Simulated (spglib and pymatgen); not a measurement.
A powder of NbCl₃O is tetragonal.

Simulated powder pattern, Cu Kα, λ = 1.54184 Å (kinematic, ideal powder, no thermal factors, no anomalous dispersion; the 18 strongest lines at most, above 1 %, up to 2θ = 90°):

```tsv
2θ (°)	I/Imax (%)
11.15	86
17.67	100
23.99	85
25.29	36
31.90	80
34.04	16
40.31	25
41.01	18
43.42	16
45.74	20
46.21	15
46.60	37
47.34	10
49.40	10
49.84	8.8
57.24	21
57.59	20
67.04	9.2
```

Q: Index the lines and give the lattice centring and cell parameters.

A: Centring P, a = 11.2219 Å, b = 11.2219 Å, c = 3.9295 Å, α = 90.00°, β = 90.00°, γ = 90.00°. Lines: 11.15° (110), 17.67° (210), 23.99° (101), 25.29° (111), 31.90° (400), 34.04° (311), 40.31° (411), 41.01° (510), 43.42° (520), 45.74° (440), 46.21° (002), 46.60° (501)+(431), 47.34° (511), 49.40° (610), 49.84° (212), 57.24° (402), 57.59° (541), 67.04° (442). The structure behind the pattern has space group P-42₁m (No. 113); the lines alone need not fix it.

Structure: Materials Project mp-556422, relaxed with DFT. (spglib and pymatgen; tolerance 0.01 Å.)
